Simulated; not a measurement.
# Ba3PN (model cell, started as antiperovskite): a soft mode frozen in, part 2 of 3

Wanted: the energy along a soft mode of Ba3PN (model cell, started as antiperovskite) and the structure at the end.

DFT PBEsol, scalar-relativistic, plane waves, PAW; PAW set soft_1.

So far, highest frequency on the path or at a solved wavevector (cm⁻¹): step 2 (response at finite wavevector) 376. Also lowest frequency on the path (cm⁻¹): step 2 -227.

The structure was built from a prototype and need not be the compound's stable phase.

### 5. Energy along the mode, all amplitudes (two of the runs are shown above)

An imaginary frequency means negative curvature, so the energy should fall and then rise again as anharmonic terms take over.

This step gave:

- depth at the lowest point sampled: 1.241 meV/atom
- largest atomic shift at that point: 0.14 Å

Energy from the parent against largest atomic shift:

```csv
largest atomic shift (Å),energy from the parent (meV/atom)
0.000,0
0.040,-0.163
0.080,-0.58
0.140,-1.24
0.220,-0.873
0.320,3.95
0.450,21.4
```

Displacement at unit largest shift by atom:

```csv
atom,x (Å),y (Å),z (Å),size
P1,0.000,0.000,0.000,0.000
P2,0.000,0.000,0.000,0.000
N3,0.707,-0.707,0.000,1.000
N4,-0.707,0.707,0.000,1.000
Ba5,0.000,0.000,0.000,0.000
Ba6,0.000,0.000,0.000,0.000
Ba7,-0.146,0.025,0.000,0.148
Ba8,0.146,-0.025,0.000,0.148
Ba9,-0.025,0.146,0.000,0.148
Ba10,0.025,-0.146,0.000,0.148
```

The lowest of the steps tried is at 0.14 Å, 1.24 meV/atom below the parent; the bottom of the well need not coincide with a step.

### 6. Relaxing from the distorted cell

Starting from the lowest point found, all atoms and the cell are let go, so that strain and other modes of the same symmetry can join in.

Input file input.yaml:

```yaml
crystal:
  lattice:
    - [5.3115276496, 0.0, 0.0]
    - [0.0, 5.3115276496, 0.0]
    - [0.0, 0.0, 10.6230552991]
  atoms:
    - { symbol: P, position: [0.0, 0.0, 0.0] }
    - { symbol: P, position: [0.0, 0.0, 0.5] }
    - { symbol: "N", position: [0.5186377547, 0.4813622453, 0.25] }
    - { symbol: "N", position: [0.4813622453, 0.5186377547, 0.75] }
    - { symbol: Ba, position: [0.5, 0.5, 0.5] }
    - { symbol: Ba, position: [0.5, 0.5, 0.0] }
    - { symbol: Ba, position: [0.4961553822, 0.000661561, 0.25] }
    - { symbol: Ba, position: [0.5038446178, -0.000661561, 0.75] }
    - { symbol: Ba, position: [-0.000661561, 0.5038446178, 0.25] }
    - { symbol: Ba, position: [0.000661561, 0.4961553822, 0.75] }
kpoints:
  mp_grid: { grid: [8, 8, 4] }
hamiltonian:
  xc: pbesol
  pseudopotentials: { kind: paw, paw: { folder: soft_1 }, xc_functional: pbe }
scf:
  occupations: { method: methfessel_paxton, width: 0.2 }
output:
  forces: true
  stress: true
  eigenvalues: true
relax:
  adjacent_minimum: "off"
  f_tol: 0.002
  max_steps: 120
  cell: { stress_tol: 0.03 }
```

On the command line:

```console
$ dft run input.yaml --threads 4 --pin off --max-ram 16384MiB --backend cpu --events-out ev --progress --plain --runs-dir out
```

Numbers of over 12 decimals in the logs are rounded to 6 here.

Log:

```text
[...]
Crystal: 10 atoms, lattice volume = 299.701 Å³
Basis set: ecut = 420 eV, 5851 PW (Γ), exchange–correlation on 72×72×144 points (8 copies of the dense FFT grid, shifted against one another)
Bands: 50, of which v1, the nominal top of the filled ones, is band 40 counted from 1 (39 counted from 0)
Symmetry: 8 space group operations
[...]
k-points: 63 of 256
[...]
SCF iter   1: F=—  HF=-37421.400986 eV  |F-HF|=—  |Δ(HF+E_count)|=         —  Δρ=2.31e-2  dr2=3.91e0  ethr=3.10e-3  ⟨swp⟩=13.4  Hψ=19417  notcnv=0
[...]
SCF iter   9: F=-37420.519454 eV  HF=-37420.519454 eV  |F-HF|=4.62e-9  |Δ(HF+E_count)|=   9.07e-9  S|Δr|=    0.00e0  Δρ=1.24e-6  dr2=9.23e-9  ethr=1.25e-10  ⟨swp⟩=14.5  Hψ=16851  notcnv=0
SCF 1 converged in 9 iterations: F = -37420.519454 eV  dr2 = 9.23e-9
[...]
relax step   1: F+E_penalty+E_count = -37420.51945377 eV  Δ(F+E_penalty+E_count) = +0.000e0 eV  max|allowed force component| = 1.035e-1 eV/Å  Δτ_max = 0.0000 Å  P = -0.077 GPa  Ω = 299.701 Å³  (9 SCF iters, dr2 threshold 1.00e-7 eV, accepted)
Crystal: 10 atoms, lattice volume = 298.601 Å³
[...]
SCF iter   6: F=-37420.545883 eV  HF=-37420.545883 eV  |F-HF|=7.93e-8  |Δ(HF+E_count)|=   1.13e-6  S|Δr|=    0.00e0  Δρ=1.09e-5  dr2=4.80e-7  ethr=8.36e-10  ⟨swp⟩=7.5  Hψ=17089  notcnv=0
SCF 2 converged in 6 iterations: F = -37420.545883 eV  dr2 = 4.80e-7
[...]
relax step   2: F+E_penalty+E_count = -37420.54588259 eV  Δ(F+E_penalty+E_count) = -2.643e-2 eV  max|allowed force component| = 1.249e-1 eV/Å  Δτ_max = 0.0690 Å  P = -0.074 GPa  Ω = 298.601 Å³  energy of the carried Pulay correction = +4.298e-4 eV  (6 SCF iters, dr2 threshold 6.69e-7 eV, accepted)
Crystal: 10 atoms, lattice volume = 296.407 Å³
Basis set: ecut = 420 eV, 5807 PW (Γ), exchange–correlation on 72×72×144 points (8 copies of the dense FFT grid, shifted against one another)
[...]
SCF iter   7: F=-37420.597758 eV  HF=-37420.597758 eV  |F-HF|=1.73e-8  |Δ(HF+E_count)|=   5.07e-6  S|Δr|=    0.00e0  Δρ=1.08e-5  dr2=6.37e-7  ethr=1.22e-9  ⟨swp⟩=9.0  Hψ=17631  notcnv=0
SCF 3 converged in 7 iterations: F = -37420.597758 eV  dr2 = 6.37e-7
relax step   3: F+E_penalty+E_count = -37420.59775837 eV  Δ(F+E_penalty+E_count) = -5.188e-2 eV  max|allowed force component| = 2.754e-1 eV/Å  Δτ_max = 0.1987 Å  P = +0.021 GPa  Ω = 296.407 Å³  energy of the carried Pulay correction = +1.292e-3 eV  (7 SCF iters, dr2 threshold 9.76e-7 eV, accepted)
[... from here on, the SCF cycles and remarks between the steps are left out ...]
relax step   4: F+E_penalty+E_count = -37420.63033843 eV  Δ(F+E_penalty+E_count) = -3.258e-2 eV  max|allowed force component| = 1.584e-1 eV/Å  Δτ_max = 0.0933 Å  P = +0.110 GPa  Ω = 296.220 Å³  energy of the carried Pulay correction = +1.366e-3 eV  (7 SCF iters, dr2 threshold 1.00e-6 eV, accepted)
relax step   5: F+E_penalty+E_count = -37420.64740033 eV  Δ(F+E_penalty+E_count) = -1.706e-2 eV  max|allowed force component| = 9.998e-2 eV/Å  Δτ_max = 0.0674 Å  P = +0.001 GPa  Ω = 297.483 Å³  energy of the carried Pulay correction = +8.680e-4 eV  (6 SCF iters, dr2 threshold 1.00e-6 eV, accepted)
relax step   6: F+E_penalty+E_count = -37420.65452148 eV  Δ(F+E_penalty+E_count) = -7.121e-3 eV  max|allowed force component| = 1.657e-2 eV/Å  Δτ_max = 0.0689 Å  P = -0.001 GPa  Ω = 296.956 Å³  energy of the carried Pulay correction = +1.075e-3 eV  (7 SCF iters, dr2 threshold 6.25e-7 eV, accepted)
relax step   7: F+E_penalty+E_count = -37420.65559223 eV  Δ(F+E_penalty+E_count) = -1.071e-3 eV  max|allowed force component| = 7.426e-3 eV/Å  Δτ_max = 0.0246 Å  P = +0.008 GPa  Ω = 296.830 Å³  energy of the carried Pulay correction = +1.125e-3 eV  (7 SCF iters, dr2 threshold 5.60e-8 eV, accepted)
relax step   8: F+E_penalty+E_count = -37420.65567606 eV  Δ(F+E_penalty+E_count) = -8.383e-5 eV  max|allowed force component| = 5.913e-3 eV/Å  Δτ_max = 0.0026 Å  P = +0.006 GPa  Ω = 296.802 Å³  energy of the carried Pulay correction = +1.136e-3 eV  (6 SCF iters, dr2 threshold 5.99e-9 eV, accepted)
relax step   9: F+E_penalty+E_count = -37420.65571362 eV  Δ(F+E_penalty+E_count) = -3.757e-5 eV  max|allowed force component| = 1.842e-3 eV/Å  Δτ_max = 0.0027 Å  P = +0.007 GPa  Ω = 296.779 Å³  energy of the carried Pulay correction = +1.145e-3 eV  (6 SCF iters, dr2 threshold 2.19e-9 eV, accepted)
relax step  10: F+E_penalty+E_count = -37420.65568779 eV  Δ(F+E_penalty+E_count) = +2.583e-5 eV  max|allowed force component| = 2.495e-4 eV/Å  Δτ_max = 0.0015 Å  P = -0.006 GPa  Ω = 296.858 Å³  energy of the carried Pulay correction = +1.114e-3 eV  (7 SCF iters, accepted)
[...]
SCF iter   5: F=-37420.654800 eV  HF=-37420.654800 eV  |F-HF|=7.28e-12  |Δ(HF+E_count)|=  2.18e-11  S|Δr|=    0.00e0  Δρ=4.83e-8  dr2=1.53e-11  ethr=1.00e-12  ⟨swp⟩=5.0  Hψ=11475  notcnv=0
SCF 11 converged in 5 iterations: F = -37420.654800 eV  dr2 = 1.53e-11
relax step  11: F+E_penalty+E_count = -37420.65480044 eV  Δ(F+E_penalty+E_count) = +8.873e-4 eV  max|allowed force component| = 2.254e-4 eV/Å  Δτ_max = 0.0000 Å  P = -0.010 GPa  Ω = 296.858 Å³  stress off target by 1.38e-2 GPa  SCF on the basis re-selected at this cell (its energy is not comparable with the rows above)  (5 SCF iters)
basis re-selected at this cell: Δ(F+E_penalty+E_count) = +8.873e-4 eV, ΔP = -0.004 GPa vs the last step (what re-selecting the basis moved, of the pressure what is left beyond the Pulay correction that the steps carried, after the strain that the cell walked since its last selection, with what the two solves' SCF thresholds leave and, on support functions, any second-order correction that the steps lacked; it is no m [...]
SCF converged after 5 iterations
[...]
Free energy (F): -37420.654800 eV
[...]
Internal energy: -37420.665769 eV  (E = F + TS)
E sigma→0 (E₀):  -37420.657542 eV
Entropy (-TS):   0.010968 eV (1.097 meV/atom)
Fermi energy:    8.768989 eV
[...]
--- Forces (eV/Å), atoms counted from 1 ---
  atom   1  P     -0.00000000     0.00000000    -0.00000000
  atom   2  P     -0.00000000     0.00000000     0.00000000
  atom   3  N     -0.00021318     0.00021318     0.00000000
  atom   4  N      0.00021318    -0.00021318    -0.00000000
  atom   5  Ba    -0.00000000    -0.00000000     0.00000000
  atom   6  Ba    -0.00000000    -0.00000000     0.00000000
  atom   7  Ba     0.00018736     0.00022543    -0.00000000
  atom   8  Ba    -0.00018736    -0.00022543     0.00000000
  atom   9  Ba    -0.00022543    -0.00018736     0.00000000
  atom  10  Ba     0.00022543     0.00018736    -0.00000000
  max |Σ_I F_I| component: 2.05e-29 eV/Å
--- Stress (GPa, compression-positive) ---
       -0.010575       0.003223       0.000000
        0.003223      -0.010575       0.000000
        0.000000       0.000000      -0.008013
  P = ⅓ Tr σ = -0.0097 GPa (-0.097 kbar)
--- Band table (eV; the first three rows and the last of 63) ---
  k-point 0: bands = [... 36 lower, 8.0620, 8.5117, 8.7628, 8.7961, 8.8429, 8.8901, 9.0399, 9.2526, ... 6 higher]
  k-point 1: bands = [... 36 lower, 7.9981, 8.4695, 8.5387, 8.6937, 9.0501, 9.1738, 9.3243, 9.5163, ... 6 higher]
  k-point 2: bands = [... 36 lower, 7.8929, 7.8929, 8.6063, 8.6063, 9.4349, 9.4349, 9.6590, 9.6590, ... 6 higher]
  k-point 62: bands = [... 36 lower, 7.3480, 7.3480, 7.4810, 7.4810, 10.6968, 10.6968, 10.9464, 10.9464, ... 6 higher]
--- Relaxed structure (10 steps of the walk, 10 accepted, 1 SCFs on fresh bases) ---
  F+E_penalty+E_count = -37420.65480044 eV   max|allowed force component| = 2.254e-4 eV/Å   (the final SCF, on the basis selected at the relaxed cell)
  cell:  # Å, volume = 296.8583 Å³
    - [5.271991, 0.038078, 0.0]
    - [0.038078, 5.271991, 0.0]
    - [0.0, 0.0, 10.681263]
  atoms:
    - { symbol: P, position: [0, -3.184310617689731e-19, 0] }
    - { symbol: P, position: [0, -3.1843106176897335e-19, 0.500000] }
    - { symbol: N, position: [0.489756, 0.510244, 0.250000] }
    - { symbol: N, position: [0.510244, 0.489756, 0.750000] }
    - { symbol: Ba, position: [0.5, 0.5, 0.500000] }
    - { symbol: Ba, position: [0.5, 0.5, 0] }
    - { symbol: Ba, position: [0.417543, 0.031915, 0.250000] }
    - { symbol: Ba, position: [0.582457, -0.031915, 0.750000] }
    - { symbol: Ba, position: [-0.031915, 0.582457, 0.250000] }
    - { symbol: Ba, position: [0.031915, 0.417543, 0.750000] }
```

It took 2.6 min on 4 threads of Arm Neoverse V2, shared host; peak memory 1.2 GiB.

Step by step:

```csv
step,energy less that of the first step (eV),largest force component (eV/Å),pressure (GPa),volume (Å³)
1,0.0000,0.1035,-0.08,299.70
2,-0.0264,0.1249,-0.07,298.60
3,-0.0783,0.2754,0.02,296.41
4,-0.1109,0.1584,0.11,296.22
5,-0.1279,0.1000,0.00,297.48
6,-0.1351,0.0166,0.00,296.96
7,-0.1361,0.0074,0.01,296.83
8,-0.1362,0.0059,0.01,296.80
9,-0.1363,0.0018,0.01,296.78
10,-0.1362,0.0002,-0.01,296.86
11*,-0.1353,0.0002,-0.01,296.86
```

Relaxation steps marked * repeat the geometry before them on a plane-wave basis chosen anew for their cell, so energy and pressure can jump there.

The run keeps the 8 symmetry operations that it works with, so distortions that break them were not tested.

```csv
"conventional cell, symmetrised",before,after,change
a (Å),7.512,7.510,-0.0 %
b (Å),7.512,7.402,-1.5 %
c (Å),10.623,10.681,+0.5 %
volume (Å³/atom),29.97,29.69,-0.9 %
```

The atoms that moved most (Å, as changes of fractional coordinates times the final cell):

```csv
atom,dx,dy,dz,length
Ba8,0.413,-0.162,0.000,0.444
Ba9,-0.162,0.413,0.000,0.444
Ba10,0.162,-0.413,0.000,0.444
Ba7,-0.413,0.162,0.000,0.444
N4,0.151,-0.151,0.000,0.214
N3,-0.151,0.151,0.000,0.214
```

Final coordinates:

```cif
data_structure
_symmetry_space_group_name_H-M 'P 1'
_symmetry_Int_Tables_number 1
_cell_length_a 5.2721
_cell_length_b 5.2721
_cell_length_c 10.6813
_cell_angle_alpha 90.000
_cell_angle_beta 90.000
_cell_angle_gamma 89.172
_cell_volume 296.86
loop_
_atom_site_label
_atom_site_type_symbol
_atom_site_fract_x
_atom_site_fract_y
_atom_site_fract_z
_atom_site_occupancy
P1 P 0.00000 0.00000 0.00000 1
P2 P 0.00000 0.00000 0.50000 1
N3 N 0.48976 0.51024 0.25000 1
N4 N 0.51024 0.48976 0.75000 1
Ba5 Ba 0.50000 0.50000 0.50000 1
Ba6 Ba 0.50000 0.50000 0.00000 1
Ba7 Ba 0.41754 0.03191 0.25000 1
Ba8 Ba 0.58246 0.96809 0.75000 1
Ba9 Ba 0.96809 0.58246 0.25000 1
Ba10 Ba 0.03191 0.41754 0.75000 1
```

This step gave:

```yaml
pressure: -0.009721 GPa
volume_per_atom: 29.69 Å³
gap_on_the_k_mesh: 0 eV
```

The distorted start has space group Cmcm; the relaxation ends in Cmcm.

### 7. The new phase in its own primitive cell

The relaxed structure is symmetrised, reduced to its primitive cell and relaxed tightly, as its phonons need.

input.yaml, the sections that differ from step 6:

```yaml
crystal:
  lattice:
    - [3.7547856097, -3.7009354072, 0.0]
    - [3.7547856097, 3.7009354072, 0.0]
    - [0.0, 0.0, 10.6812625351]
  atoms:
    - { symbol: P, position: [0.0, 0.0, 0.0] }
    - { symbol: P, position: [0.0, 0.0, 0.5] }
    - { symbol: "N", position: [0.4897558036, 0.5102441964, 0.25] }
    - { symbol: "N", position: [0.5102441964, 0.4897558036, 0.75] }
    - { symbol: Ba, position: [0.5, 0.5, 0.5] }
    - { symbol: Ba, position: [0.5, 0.5, 0.0] }
    - { symbol: Ba, position: [0.4175428723, 0.0319147344, 0.25] }
    - { symbol: Ba, position: [0.5824571277, 0.9680852656, 0.75] }
    - { symbol: Ba, position: [0.9680852656, 0.5824571277, 0.25] }
    - { symbol: Ba, position: [0.0319147344, 0.4175428723, 0.75] }
relax:
  adjacent_minimum: "off"
  f_tol: 0.001
  max_steps: 60
  cell: { stress_tol: 0.01 }
# kpoints, hamiltonian, scf, output: as in step 6
```

Log:

```text
[...]
Crystal: 10 atoms, lattice volume = 296.858 Å³
Basis set: ecut = 420 eV, 5815 PW (Γ), exchange–correlation on 72×72×144 points (8 copies of the dense FFT grid, shifted against one another)
Bands: 50, of which v1, the nominal top of the filled ones, is band 40 counted from 1 (39 counted from 0)
Symmetry: 8 space group operations
[...]
k-points: 63 of 256
[...]
- { symbol: P, position: [0.0, 0.0, 0.5] }
    - { symbol: N, position: [0.489748, 0.510252, 0.25] }
    - { symbol: N, position: [0.510252, 0.489748, 0.750000] }
    - { symbol: Ba, position: [0.5, 0.5, 0.5] }
    - { symbol: Ba, position: [0.5, 0.5, 0] }
    - { symbol: Ba, position: [0.417538, 0.031911, 0.25] }
    - { symbol: Ba, position: [0.582462, 0.968089, 0.750000] }
    - { symbol: Ba, position: [0.968089, 0.582462, 0.25] }
    - { symbol: Ba, position: [0.031911, 0.417538, 0.750000] }
[key lines of the parts left out:]
SCF converged after 4 iterations
Free energy (F): -37420.654798 eV
Fermi energy:    8.771147 eV
P = ⅓ Tr σ = -0.0021 GPa (-0.021 kbar)
```

Wall time 59 s (4 threads); peak memory 1.2 GiB; 3.9 min of CPU time.

Little changed from the start: no atom moved by 0.005 Å and no cell edge by 0.1 %.

Numbers from this step:

- pressure: -0.002060 GPa
- volume per atom: 29.68 Å³

The largest force component left is 0.16 meV/Å and the pressure is -0.002 GPa, within the tolerances set. The cell now holds 29.68 Å³/atom.

[end of part 2 of 3]

[Logs are printed without paths, hosts, clocks, repeated set-up lines and the standing remarks that a program may print on its own settings, such as how far it seeks lower states.]

[Hosts, paths, dates, database ids (printed as entryN), source tags and the programs' standing remarks are cut or masked in the printed files.]
